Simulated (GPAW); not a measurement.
## Magnetic state of MnZn from several starts

Does MnZn prefer parallel or opposed moments, or none?

Main program and level: GPAW 26.7.0; revPBE; plane waves with GPAW's PAW setups, scalar-relativistic.

### 1. Set-up

Symmetry: Pm-3m, No. 221, cubic system. The conventional cell has a = 3.070 Å, b = 3.070 Å, c = 3.070 Å, α = 90.00°, β = 90.00°, γ = 90.00°. Mn has 8 Zn at 2.66 Å nearest. Nearest to Zn lie 8 Mn at 2.66 Å. Farther neighbours are not listed.

### 2. Order 1, typed as ferro +

Parallel moments need no larger cell; this start tests for a ferromagnetic state only.

order1.py

```python
import json
import numpy as np
from ase import Atoms
from ase.parallel import paropen, parprint
from gpaw import GPAW

atoms = Atoms(['Mn', 'Zn'],
    cell=[[3.07, 0.0, 0.0],
         [0.0, 3.07, 0.0],
         [0.0, 0.0, 3.07]],
    scaled_positions=[[0.0, 0.0, 0.0],
         [0.5, 0.5, 0.5]],
    pbc=True,
    magmoms=[3.5, 0.0])
atoms.calc = GPAW(mode={'name': 'pw', 'ecut': 550},
    xc='revPBE',
    kpts={'size': (10, 10, 10), 'gamma': True},
    occupations={'name': 'fermi-dirac', 'width': 0.05},
    convergence={'density': 1e-05, 'energy': 1e-05},
    maxiter=200,
    symmetry={'tolerance': 1e-4},
    txt='order1.txt')
e = atoms.get_potential_energy(force_consistent=True)
res = {'free_energy': e, 'energy_sigma0': atoms.get_potential_energy(), 'fermi_energy': atoms.calc.get_fermi_level()}
res['moments'] = atoms.get_magnetic_moments().tolist()
res['total'] = atoms.get_magnetic_moment()
parprint('site moments (muB):', np.round(res['moments'], 3))
parprint(f"total moment: {res['total']:.3f} muB")
parprint(f'free energy: {e:.6f} eV')
atoms.calc.write('order1.gpw')
with paropen('results.json', 'w') as f:
    json.dump(res, f)
```

On the command line:

```bash
OMP_NUM_THREADS=1 mpirun -n 2 gpaw python order1.py > order1.log
```

What it wrote:

```text
site moments (muB): [ 3.113 -0.103]
total moment: 3.113 muB
free energy: -10.072480 eV

--- order1.txt ---
Input parameters:
  mode=PW(ecut=550),
  convergence={'density': 1e-05, 'energy': 1e-05},
  kpts=MonkhorstPack(size=(10, 10, 10), gamma=True),
  maxiter=200,
  occupations=Occupations(name='fermi-dirac', width=0.05),
  symmetry=Symmetry(tolerance=0.0001),
  xc=XC(name='revPBE')

Diagonalizing LCAO Hamiltonian
Converting LCAO to pw mode
   .-------.
  /|       |
 * |       |
 | |  Zn   |
 | .-------.
 |/       /
 Mn------*

Atoms  # Å, Bohr magnetons
|   | symbol |        x |        y |        z |    initial magnetic moments |
|---|--------|----------|----------|----------|-----------------------------|
| 0 |     Mn | 0.000000 | 0.000000 | 0.000000 | ( 0.0000,  0.0000,  3.5000) |
| 1 |     Zn | 1.535000 | 1.535000 | 1.535000 | ( 0.0000,  0.0000,  0.0000) |

Unit cell  # Å
| periodic |        x |        y |        z |  lengths |    angles |
|----------|----------|----------|----------|----------|-----------|
|      yes | 3.070000 | 0.000000 | 0.000000 | 3.070000 | 90.000000 |
|      yes | 0.000000 | 3.070000 | 0.000000 | 3.070000 | 90.000000 |
|      yes | 0.000000 | 0.000000 | 3.070000 | 3.070000 | 90.000000 |

Number of symmetries: 48

BZ-sampling:
  Number of BZ points: 1000
  Number of IBZ points: 56

  Monkhorst-Pack size: [10, 10, 10]
  Monkhorst-Pack shift: [0.05, 0.05, 0.05]

K-points  # in reciprocal-cell coordinates
|     |                                coordinates |     weight |
|-----|--------------------------------------------|------------|
|   0 | (  0.00000000,   0.00000000,   0.00000000) | 0.00100000 |
|   1 | (  0.10000000,   0.00000000,   0.00000000) | 0.00600000 |
|   2 | (  0.10000000,   0.10000000,   0.00000000) | 0.01200000 |
|   3 | (  0.10000000,   0.10000000,   0.10000000) | 0.00800000 |
|   4 | (  0.20000000,   0.00000000,   0.00000000) | 0.00600000 |
|   5 | (  0.20000000,   0.10000000,   0.00000000) | 0.02400000 |
|   6 | (  0.20000000,   0.10000000,   0.10000000) | 0.02400000 |
|   7 | (  0.20000000,   0.20000000,   0.00000000) | 0.01200000 |
|   8 | (  0.20000000,   0.20000000,   0.10000000) | 0.02400000 |
|   9 | (  0.20000000,   0.20000000,   0.20000000) | 0.00800000 |
| ... |                                            |            |
|  55 | (  0.50000000,   0.50000000,   0.50000000) | 0.00100000 |

Plane wave coefficients: 876
Cutoff: 550.0 eV

Spin-components: 2 (collinear spins)
Bands:           22
Projectors:      12
Spin-degeneracy: 1
Datatype:        complex128

Parallelization:
  kpt:    2
  domain: 1
  band:   1

Density:
  Valence electrons: 27.0
  Components: 2
  Grid points: [18 18 18]
  Charge: 0.0  # |e|

Potential:
  Grid points: [18 18 18]

species:
  Mn:
    name:    Manganese
    Z:       25.0
    valence: 15
    core:    10
    charge:  0.0  # [|e|]
    compensation charges:
      type: gauss
      rc: 0.38  # [Å]
      lmax: 2
    cutoffs:
      filter: 2.14  # [Å]
      core: 0.86  # [Å]
    projectors
    | kind |    occ | energy [eV] | rcut [Å] |
    |------|--------|-------------|----------|
    |   3s |  2.000 |     -85.913 |    1.275 |
    |   4s |  2.000 |      -5.050 |    1.275 |
    |   3p |  6.000 |     -54.598 |    1.281 |
    |   4p |  0.000 |      -1.347 |    1.281 |
    |   3d |  5.000 |      -6.716 |    1.138 |
    |    d |        |      20.495 |    1.138 |

    Using partial waves for Mn as LCAO basis

  Zn:
    name:    Zinc
    Z:       30.0
    valence: 12
    core:    18
    charge:  0.0  # [|e|]
    compensation charges:
      type: gauss
      rc: 0.37  # [Å]
      lmax: 2
    cutoffs:
      filter: 2.14  # [Å]
      core: 2.28  # [Å]
    projectors
    | kind |    occ | energy [eV] | rcut [Å] |
    |------|--------|-------------|----------|
    |   4s |  2.000 |      -5.896 |    1.286 |
    |   4p |  0.000 |      -1.089 |    1.270 |
    |   3d | 10.000 |     -10.079 |    1.180 |
    |    s |        |      21.315 |    1.286 |
    |    p |        |      26.122 |    1.270 |
    |    d |        |      17.133 |    1.180 |

    Using partial waves for Zn as LCAO basis

Reference energy: -80383.288460  # eV

eigensolver:
  PPCG
  Converge bands: occupied
  niter=2

density mixing:
  MSR1-Mixer
  Pratt-step length: 0.05
  Maximum mixing coefficient: 0.75
  Old densities: 10
  SVD Regularization: 0.005
  Good broyden scale: 1.0
  Trust region scale: 1.0
  Backstep threshold: 4.0
  History deletion threshold: 6.0
  Fourier metric: weight=20.0, sigma=0.015

occupation numbers:
  Fermi-Dirac:
    width: 0.0500  # eV

poisson solver:
  ecut: 4400.0  # eV

xc functional:
  name: revPBE with 2 nearest neighbor stencil

convergence criteria:
- Maximum integral of absolute [dens]ity change: 1e-05 electrons / valence electron
- Maximum [total energy] change in last 3 cyles: 1e-05 eV / valence electron
- Maximum integral of absolute [eigenst]ate change: 4e-08 eV^2 / valence electron
maximum number of iterations: 200

SCF iterations
|iter     |      energy | eigst |  dens |  magmom |
|---------|-------------|-------|-------|---------|
|iter:   1|       0s |  -10.560623 | +0.42 |       |  +3.5053|
|iter:   2|       1s |  -10.301586 | -1.75 | -1.24 |  +3.4890|
|iter:   3|       3s |  -10.030907 | -1.76 | -1.32 |  +3.4131|
|iter:   4|       5s |  -10.040760 | -2.75 | -1.61 |  +3.3441|
|iter:   5|       7s |  -10.057699 | -2.98 | -1.76 |  +3.2541|
|iter:   6|       8s |  -10.066012 | -3.15 | -2.07 |  +3.1787|
|iter:   7|      10s |  -10.066994 | -4.08 | -2.64 |  +3.1529|
|iter:   8|      12s |  -10.067316 | -5.19 | -2.98 |  +3.1391|
|iter:   9|      14s |  -10.067668 | -4.81 | -3.21 |  +3.1155|
|iter:  10|      16s |  -10.067728 | -6.29 | -3.53 |  +3.1111|
|iter:  11|      17s |  -10.067721c| -6.06 | -3.64 |  +3.1135|
|iter:  12|      19s |  -10.067723c| -8.46c| -4.73 |  +3.1132|
|iter:  13|      21s |  -10.067722c| -8.20c| -5.06c|  +3.1132|

Converged in 13 steps
Energy contributions relative to reference atoms: (reference = -80383.288460)

Energy contributions:
  Kinetic:           0.676586
  Coulomb:           1.834167
  Zero:              0.138391
  External:          0.000000
  Xc:              -12.712107
  Entropy:          -0.009516
  Spinorbit:         0.000000
  ----------------------------
  Free energy:     -10.072480
  Extrapolated:    -10.067722

dipole moment: (-6.827307, -6.827307, -6.827307)  # |e|*Ang

Total magnetic moment: (0.000000, 0.000000, 3.113241)

Local magnetic moments
|        x |        y |         z |
|----------|----------|-----------|
| 0.000000 | 0.000000 |  3.112577 |  # Mn   0
| 0.000000 | 0.000000 | -0.102753 |  # Zn   1

Fermi level: 7.304
Eigenvalues  # (at kpt = [0.000, 0.000, 0.000])
| band index |      eig [eV] | occ [0-1] |      eig [eV] | occ [0-1] |
|------------|---------------|-----------|---------------|-----------|
|          0 |       -73.398 |     1.000 |       -69.930 |     1.000 |
|        ... |               |           |               |           |
|          6 |        -0.060 |     1.000 |        -0.071 |     1.000 |
|          7 |         0.456 |     1.000 |         0.495 |     1.000 |
|          8 |         0.456 |     1.000 |         0.495 |     1.000 |
|          9 |         0.456 |     1.000 |         0.495 |     1.000 |
|         10 |         4.692 |     1.000 |         7.015 |     0.997 |
|         11 |         4.692 |     1.000 |         7.015 |     0.997 |
|         12 |         5.944 |     1.000 |         9.236 |     0.000 |
|         13 |         5.944 |     1.000 |         9.236 |     0.000 |
|         14 |         5.944 |     1.000 |         9.236 |     0.000 |
|         15 |        13.459 |     0.000 |        13.677 |     0.000 |
|         16 |        13.459 |     0.000 |        13.677 |     0.000 |
|         17 |        13.459 |     0.000 |        13.677 |     0.000 |
|         18 |        18.701 |     0.000 |        19.255 |     0.000 |
|         19 |        18.701 |     0.000 |        19.255 |     0.000 |
|         20 |        19.739 |     0.000 |        20.471 |     0.000 |
|         21 |        31.193 |     0.000 |        31.966 |     0.000 |

No gap
No difference between direct/indirect transitions
```

The job ended after 26 s (2 MPI ranks of Arm Neoverse V2, shared host; peak memory 0.37 GiB; 53 s of CPU time).

Numbers from this step:

```yaml
magnetization: 3.113 μB
final_state: ferromagnetic
largest_moment: 3.113 μB
```

After 13 cycles the largest moment stands at 3.11 μB.

### 3. Order 2, typed as antiferro q=(0,1/2,1/2) +-

An opposed order shows whether the pairs that it reverses prefer unlike signs.

This order needs a doubled cell of 4 atoms. Its mesh is chosen so that both cells sample the same points.

order2.py is the script of step 2 with these lines changed:

```diff
@@ -6,13 +6,15 @@
 
-atoms = Atoms(['Mn', 'Zn'],
+atoms = Atoms(['Mn', 'Mn', 'Zn', 'Zn'],
     cell=[[3.07, 0.0, 0.0],
-         [0.0, 3.07, 0.0],
-         [0.0, 0.0, 3.07]],
+         [0.0, 6.14, 0.0],
+         [0.0, 3.07, 3.07]],
     scaled_positions=[[0.0, 0.0, 0.0],
+         [0.0, 0.5, 0.0],
+         [0.5, 0.0, 0.5],
          [0.5, 0.5, 0.5]],
     pbc=True,
-    magmoms=[3.5, 0.0])
+    magmoms=[3.5, -3.5, 0.0, 0.0])
 atoms.calc = GPAW(mode={'name': 'pw', 'ecut': 550},
     xc='revPBE',
-    kpts={'size': (10, 10, 10), 'gamma': True},
+    kpts={'size': (10, 5, 10), 'gamma': True},
     occupations={'name': 'fermi-dirac', 'width': 0.05},
@@ -21,3 +23,3 @@
     symmetry={'tolerance': 1e-4},
-    txt='order1.txt')
+    txt='order2.txt')
 e = atoms.get_potential_energy(force_consistent=True)
@@ -29,3 +31,3 @@
 parprint(f'free energy: {e:.6f} eV')
-atoms.calc.write('order1.gpw')
+atoms.calc.write('order2.gpw')
 with paropen('results.json', 'w') as f:
```

On the command line:

```bash
OMP_NUM_THREADS=1 mpirun -n 2 gpaw python order2.py > order2.log
```

What it wrote:

```text
UserWarning: Initial realspace grid (18,35,24) inconsistent with symmetries.
UserWarning: Initial realspace grid (18,35,24) inconsistent with symmetries.
UserWarning: Using symmetrized grid: (18,35,35).

UserWarning: Using symmetrized grid: (18,35,35).

site moments (muB): [ 3.294 -3.294 -0.    -0.   ]
total moment: -0.000 muB
free energy: -19.813107 eV

--- order2.txt ---
Input parameters:
  mode=PW(ecut=550),
  convergence={'density': 1e-05, 'energy': 1e-05},
  kpts=MonkhorstPack(size=(10, 5, 10), gamma=True),
  maxiter=200,
  occupations=Occupations(name='fermi-dirac', width=0.05),
  symmetry=Symmetry(tolerance=0.0001),
  xc=XC(name='revPBE')

Diagonalizing LCAO Hamiltonian
Converting LCAO to pw mode

              Zn
            Zn

         Mn
       Mn

Atoms  # Å, Bohr magnetons
|   | symbol |        x |        y |        z |    initial magnetic moments |
|---|--------|----------|----------|----------|-----------------------------|
| 0 |     Mn | 0.000000 | 0.000000 | 0.000000 | ( 0.0000,  0.0000,  3.5000) |
| 1 |     Mn | 0.000000 | 3.070000 | 0.000000 | ( 0.0000,  0.0000, -3.5000) |
| 2 |     Zn | 1.535000 | 1.535000 | 1.535000 | ( 0.0000,  0.0000,  0.0000) |
| 3 |     Zn | 1.535000 | 4.605000 | 1.535000 | ( 0.0000,  0.0000,  0.0000) |

Unit cell  # Å
| periodic |        x |        y |        z |  lengths |    angles |
|----------|----------|----------|----------|----------|-----------|
|      yes | 3.070000 | 0.000000 | 0.000000 | 3.070000 | 45.000000 |
|      yes | 0.000000 | 6.140000 | 0.000000 | 6.140000 | 90.000000 |
|      yes | 0.000000 | 3.070000 | 3.070000 | 4.341636 | 90.000000 |

Number of symmetries: 8

BZ-sampling:
  Number of BZ points: 500
  Number of IBZ points: 108

  Monkhorst-Pack size: [10, 5, 10]
  Monkhorst-Pack shift: [0.05, 0.0, 0.05]

Plane wave coefficients: 1728
Cutoff: 550.0 eV

Spin-components: 2 (collinear spins)
Bands:           37
Projectors:      24
Spin-degeneracy: 1
Datatype:        complex128

Parallelization:
  kpt:    2
  domain: 1
  band:   1

Density:
  Valence electrons: 54.0
  Components: 2
  Grid points: [18 35 35]
  Charge: 0.0  # |e|

Potential:
  Grid points: [18 35 35]

[... setups left out ...]
Reference energy: -160766.576921  # eV

eigensolver:
  PPCG
  Converge bands: occupied
  niter=2

density mixing:
  MSR1-Mixer
  Pratt-step length: 0.05
  Maximum mixing coefficient: 0.75
  Old densities: 10
  SVD Regularization: 0.005
  Good broyden scale: 1.0
  Trust region scale: 1.0
  Backstep threshold: 4.0
  History deletion threshold: 6.0
  Fourier metric: weight=20.0, sigma=0.015

occupation numbers:
  Fermi-Dirac:
    width: 0.0500  # eV

poisson solver:
  ecut: 4400.0  # eV

xc functional:
  name: revPBE with 2 nearest neighbor stencil

convergence criteria:
- Maximum integral of absolute [dens]ity change: 1e-05 electrons / valence electron
- Maximum [total energy] change in last 3 cyles: 1e-05 eV / valence electron
- Maximum integral of absolute [eigenst]ate change: 4e-08 eV^2 / valence electron
maximum number of iterations: 200

SCF iterations
|iter     |      energy | eigst |  dens |  magmom |
|---------|-------------|-------|-------|---------|
|iter:   1|       0s |  -20.705657 | +0.52 |       |  +0.0000|
|iter:   2|      16s |  -20.241417 | -1.46 | -1.29 |  +0.0000|
|iter:   3|      33s |  -19.743104 | -1.44 | -1.37 |  -0.0000|
|iter:   4|      50s |  -19.746212 | -2.04 | -1.60 |  -0.0001|
|iter:   5|      67s |  -19.788300 | -2.48 | -1.80 |  +0.0008|
|iter:   6|      84s |  -19.810948 | -3.27 | -2.24 |  -0.0058|
|iter:   7|     101s |  -19.796042 | -3.09 | -2.14 |  +0.0003|
|iter:   8|     118s |  -19.798231 | -3.24 | -2.59 |  -0.0001|
|iter:   9|     135s |  -19.798439 | -5.11 | -3.08 |  -0.0001|
|iter:  10|     151s |  -19.798534c| -5.43 | -3.43 |  -0.0000|
|iter:  11|     168s |  -19.798545c| -6.86 | -4.17 |  -0.0000|
|iter:  12|     185s |  -19.798547c| -8.13c| -4.83 |  -0.0000|
|iter:  13|     201s |  -19.798548c| -8.23c| -5.02c|  -0.0000|

Converged in 13 steps
Energy contributions relative to reference atoms: (reference = -160766.576921)

Energy contributions:
  Kinetic:           5.549831
  Coulomb:           0.332134
  Zero:              0.262024
  External:          0.000000
  Xc:              -25.927978
  Entropy:          -0.029119
  Spinorbit:         0.000000
  ----------------------------
  Free energy:     -19.813107
  Extrapolated:    -19.798548

dipole moment: (-13.676746, -39.182392, -13.676746)  # |e|*Ang

Total magnetic moment: (0.000000, 0.000000, -0.000010)

Local magnetic moments
|        x |        y |         z |
|----------|----------|-----------|
| 0.000000 | 0.000000 |  3.293927 |  # Mn   0
| 0.000000 | 0.000000 | -3.293936 |  # Mn   1
| 0.000000 | 0.000000 | -0.000000 |  # Zn   2
| 0.000000 | 0.000000 | -0.000000 |  # Zn   3

Fermi level: 7.321
Eigenvalues  # (at kpt = [0.000, 0.000, 0.000])
| band index |      eig [eV] | occ [0-1] |      eig [eV] | occ [0-1] |
|------------|---------------|-----------|---------------|-----------|
|          0 |       -73.585 |     1.000 |       -73.585 |     1.000 |
|        ... |               |           |               |           |
|         20 |         4.854 |     1.000 |         4.854 |     1.000 |
|         21 |         4.929 |     1.000 |         4.929 |     1.000 |
|         22 |         5.713 |     1.000 |         5.713 |     1.000 |
|         23 |         5.713 |     1.000 |         5.713 |     1.000 |
|         24 |         6.049 |     1.000 |         6.049 |     1.000 |
|         25 |         6.049 |     1.000 |         6.049 |     1.000 |
|         26 |         7.053 |     0.995 |         7.053 |     0.995 |
|         27 |         7.231 |     0.857 |         7.231 |     0.857 |
|         28 |         8.578 |     0.000 |         8.578 |     0.000 |
|         29 |         8.998 |     0.000 |         8.998 |     0.000 |
|         30 |         8.998 |     0.000 |         8.998 |     0.000 |
|         31 |        11.396 |     0.000 |        11.396 |     0.000 |
|         32 |        11.692 |     0.000 |        11.692 |     0.000 |
|         33 |        13.558 |     0.000 |        13.558 |     0.000 |
|         34 |        13.586 |     0.000 |        13.586 |     0.000 |
|         35 |        13.586 |     0.000 |        13.586 |     0.000 |
|         36 |        19.707 |     0.000 |        19.931 |     0.000 |

No gap
No difference between direct/indirect transitions
```

Run time: 3.9 min. Hardware: 2 MPI ranks; peak memory 0.71 GiB; 7.7 min of CPU time.

Spin moment in the augmentation sphere by atom:

```tsv
atom	spin moment in the augmentation sphere (μB)
Mn1	3.29
Mn2	-3.29
Zn3	0.00
Zn4	0.00
```

Numbers from this step:

```yaml
magnetization: 0 μB
final_state: antiferromagnetic
```

It lies 166 meV a seeded atom over the first start, and its largest moment is 3.29 μB against 3.11 μB.

### 4. Run 3 (antiferro q=(1/2,1/2,1/2) +-)

An opposed order shows whether the pairs that it reverses prefer unlike signs.

This order needs a doubled cell of 4 atoms. Its mesh is chosen so that both cells sample the same points.

order3.py is the script of step 3 with these lines changed:

```diff
@@ -7,9 +7,9 @@
 atoms = Atoms(['Mn', 'Mn', 'Zn', 'Zn'],
-    cell=[[3.07, 0.0, 0.0],
-         [0.0, 6.14, 0.0],
-         [0.0, 3.07, 3.07]],
+    cell=[[6.14, 0.0, 0.0],
+         [3.07, 3.07, 0.0],
+         [3.07, 0.0, 3.07]],
     scaled_positions=[[0.0, 0.0, 0.0],
-         [0.0, 0.5, 0.0],
-         [0.5, 0.0, 0.5],
-         [0.5, 0.5, 0.5]],
+         [0.5, 0.0, 0.0],
+         [0.75, 0.5, 0.5],
+         [0.25, 0.5, 0.5]],
     pbc=True,
@@ -18,3 +18,3 @@
     xc='revPBE',
-    kpts={'size': (10, 5, 10), 'gamma': True},
+    kpts={'size': (5, 10, 10), 'gamma': True},
     occupations={'name': 'fermi-dirac', 'width': 0.05},
@@ -23,3 +23,3 @@
     symmetry={'tolerance': 1e-4},
-    txt='order2.txt')
+    txt='order3.txt')
 e = atoms.get_potential_energy(force_consistent=True)
@@ -31,3 +31,3 @@
 parprint(f'free energy: {e:.6f} eV')
-atoms.calc.write('order2.gpw')
+atoms.calc.write('order3.gpw')
 with paropen('results.json', 'w') as f:
```

On the command line:

```bash
OMP_NUM_THREADS=1 mpirun -n 2 gpaw python order3.py > order3.log
```

What it wrote:

```text
UserWarning: Initial realspace grid (35,24,24) inconsistent with symmetries.
UserWarning: Initial realspace grid (35,24,24) inconsistent with symmetries.
UserWarning: Using symmetrized grid: (35,35,35).

UserWarning: Using symmetrized grid: (35,35,35).

site moments (muB): [ 3.412 -3.412  0.     0.   ]
total moment: 0.000 muB
free energy: -20.260336 eV

--- order3.txt ---
Input parameters:
  mode=PW(ecut=550),
[...]
|         19 |         4.052 |     1.000 |         4.052 |     1.000 |
[...]
|         29 |        10.250 |     0.000 |        10.250 |     0.000 |
|         30 |        12.003 |     0.000 |        12.003 |     0.000 |
|         31 |        12.003 |     0.000 |        12.003 |     0.000 |
|        ... |               |           |               |           |
|         36 |        13.692 |     0.000 |        13.692 |     0.000 |

No gap
No difference between direct/indirect transitions

[key lines of the parts left out:]
Free energy:     -20.260336
Converged in 13 steps
dipole moment: (-41.103011, -13.701004, -13.701004)  # |e|*Ang
Fermi level: 7.607
```

Wall time 3.9 min (2 MPI ranks); peak memory 0.75 GiB.

Spin moment in the augmentation sphere by atom:

```tsv
atom	spin moment in the augmentation sphere (μB)
Mn1	3.41
Mn2	-3.41
Zn3	0.00
Zn4	0.00
```

Read from the output:

```
magnetization : 0 μB
final state   : antiferromagnetic
```

It lies 57.7 meV a seeded atom under the first start, and its largest moment is 3.41 μB against 3.11 μB.

(Continued in part 2 of 2.)

[Logs and program files are shortened in this print: banners, set-up blocks, solver, clock and traceback lines can be left out without a mark of their own.]

[Logs are printed without paths, hosts, clocks, repeated set-up lines and the standing remarks that a program may print on its own settings, such as how far it seeks lower states.]

[Hosts, paths, dates, database ids (printed as entryN), source tags and the programs' standing remarks are cut or masked in the printed files.]

[Where a cell is said to come from a database of computed structures, the database is the Materials Project.]
